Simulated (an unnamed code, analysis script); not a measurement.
## Free-standing square Fe monolayer, spacing 2.52 Å: magnetic anisotropy by several levels: cost of one run

unnamed code; unnamed-code DFT on spinors with self-consistent spin-orbit coupling, moments typed along an axis; PBE, PAW set soft_1; PAW set soft_1. The cell holds 1 atom.

Contents of input.yaml:

```yaml
crystal:
  lattice:
    - [2.52, 0.0, 0.0]
    - [0.0, 2.52, 0.0]
    - [0.0, 0.0, 14.0]
  atoms:
    - { symbol: Fe, position: [0.0, 0.0, 0.5], spin: 2.99, spin_axis: [0.0, 0.0, 1.0] }
kpoints:
  mp_grid: { grid: [21, 21, 1] }
hamiltonian:
  xc: pbe
  pseudopotentials: { kind: paw_fr, paw: { folder: soft_1 } }
scf:
  occupations: { method: fermi_dirac, width: 0.1 }
  max_iter: 120
  convergence: { dr2_threshold: 1.0e-08 }
  lower_state_search: "off"
basis:
  ecutwfc: 420.0
magnetization:
  noncollinear: true
  spin_orbit: true
output:
  hubbard: { sites: [{ species: Fe, l: d }] }
```

The run is started by

```
$ dft run input.yaml --threads 1 --pin off --max-ram 2048MiB --backend cpu --events-out ev --progress --plain --runs-dir out
```

For reference, a run of the same kind (1 atom, 120 k-points, 24 bands, 1,735 plane waves and two-component spinors; 12 SCF cycles) took 1.7 min and 0.72 GiB on the same hardware.

**Question.** How long does this run take on 1 thread of Arm Neoverse V1, shared host, and how much memory does it need?

A cutoff of 420 eV is a sphere of radius 10.5 Å⁻¹, so a cell of 89 Å³ holds about V·G³/6π² = 1,738 plane waves. Symmetry cuts the 21×21×1 mesh from 441 to 66 points. The run has 66 k-points, 24 bands, 1,735 plane waves and two-component spinors. Taking the work of a cycle as k-points × spins × bands × plane waves, that is 0.55 times the reference, or 58 s at the reference's 12 cycles. The run needed as many. One copy of the wavefunctions takes 0.082 GiB at 16 bytes a coefficient, against 0.15 GiB in the reference; grids, projectors and work arrays come on top. Measured: about 61 s, with a peak of 0.56 GiB. The estimate holds within 25 %.

[Logs and program files are shortened in this print: banners, set-up blocks, solver, clock and traceback lines can be left out without a mark of their own.]

[Logs are printed without paths, hosts, clocks, repeated set-up lines and the standing remarks that a program may print on its own settings, such as how far it seeks lower states.]

[Hosts, paths, dates, database ids (printed as entryN), source tags and the programs' standing remarks are cut or masked in the printed files.]
